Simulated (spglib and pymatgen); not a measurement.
**CdAg3 structure problem**

```
CdAg3
1.0
    4.15942     0.00000     0.00000
    0.00000     4.15942     0.00000
    0.00000     0.00000     4.15942
Cd Ag
1 3
Direct
  0.00000   0.00000   0.00000
  0.00000   0.50000   0.50000
  0.50000   0.00000   0.50000
  0.50000   0.50000   0.00000
```

**Question.** Compute the reciprocal basis b1, b2, b3 (a_i·b_j = 2π δ_ij).

**Answer.** rows in 1/Å:
```
1.5106  0.0000  0.0000
0.0000  1.5106  0.0000
0.0000  0.0000  1.5106
```

Zone volume 3.447 Å⁻³.

**Question.** How many irreducible k-points remain of a Γ-centred 11×11×11 mesh, with time reversal?

**Answer.** 56 of 1331.

**Question.** Which high-symmetry points and path would a band plot use?

**Answer.** One answer among several that fit: the path of Hinuma et al. (seekpath, lattice type cP2): Γ–X, X–M, M–Γ, Γ–R, R–X, R–M.

```
point      k1      k2      k3
-----  ------  ------  ------
Γ      0.0000  0.0000  0.0000
X      0.0000  0.5000  0.0000
M      0.5000  0.5000  0.0000
R      0.5000  0.5000  0.5000
```

The structure is the DFT-relaxed one (GGA, GGA+U or r2SCAN) of Materials Project entry mp-1183627. Analysis: spglib and pymatgen, 0.01 Å.
